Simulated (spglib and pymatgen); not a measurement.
## LuNi4Sn in F-43m

Space group F-43m (No. 216); a = 6.991 Å, b = 6.991 Å, c = 6.991 Å, α = 90.00°, β = 90.00°, γ = 90.00°

```tsv
atom	site	symmetry	x	y	z
Lu	4a	-43m	0.0000	0.0000	0.0000
Ni	16e	.3m	0.6248	0.6248	0.6248
Sn	4c	-43m	0.2500	0.2500	0.2500
```

**Question.** Generate every atomic position in the conventional cell.

**Answer.** 24 atoms, in fractional coordinates:

```json
[
 {"atom": "Lu", "x": "0.0000", "y": "0.0000", "z": "0.0000"},
 {"atom": "Lu", "x": "0.0000", "y": "0.5000", "z": "0.5000"},
 {"atom": "Lu", "x": "0.5000", "y": "0.0000", "z": "0.5000"},
 {"atom": "Lu", "x": "0.5000", "y": "0.5000", "z": "0.0000"},
 {"atom": "Ni", "x": "0.1248", "y": "0.1248", "z": "0.6248"},
 {"atom": "Ni", "x": "0.1248", "y": "0.3752", "z": "0.8752"},
 {"atom": "Ni", "x": "0.1248", "y": "0.6248", "z": "0.1248"},
 {"atom": "Ni", "x": "0.1248", "y": "0.8752", "z": "0.3752"},
 {"atom": "Ni", "x": "0.3752", "y": "0.1248", "z": "0.8752"},
 {"atom": "Ni", "x": "0.3752", "y": "0.3752", "z": "0.6248"},
 {"atom": "Ni", "x": "0.3752", "y": "0.6248", "z": "0.3752"},
 {"atom": "Ni", "x": "0.3752", "y": "0.8752", "z": "0.1248"},
 {"atom": "Ni", "x": "0.6248", "y": "0.1248", "z": "0.1248"},
 {"atom": "Ni", "x": "0.6248", "y": "0.3752", "z": "0.3752"},
 {"atom": "Ni", "x": "0.6248", "y": "0.6248", "z": "0.6248"},
 {"atom": "Ni", "x": "0.6248", "y": "0.8752", "z": "0.8752"},
 {"atom": "Ni", "x": "0.8752", "y": "0.1248", "z": "0.3752"},
 {"atom": "Ni", "x": "0.8752", "y": "0.3752", "z": "0.1248"},
 {"atom": "Ni", "x": "0.8752", "y": "0.6248", "z": "0.8752"},
 {"atom": "Ni", "x": "0.8752", "y": "0.8752", "z": "0.6248"},
 {"atom": "Sn", "x": "0.2500", "y": "0.2500", "z": "0.2500"},
 {"atom": "Sn", "x": "0.2500", "y": "0.7500", "z": "0.7500"},
 {"atom": "Sn", "x": "0.7500", "y": "0.2500", "z": "0.7500"},
 {"atom": "Sn", "x": "0.7500", "y": "0.7500", "z": "0.2500"}
]
```

Structure: Materials Project mp-568552, relaxed with DFT. (spglib and pymatgen; tolerance 0.01 Å.)
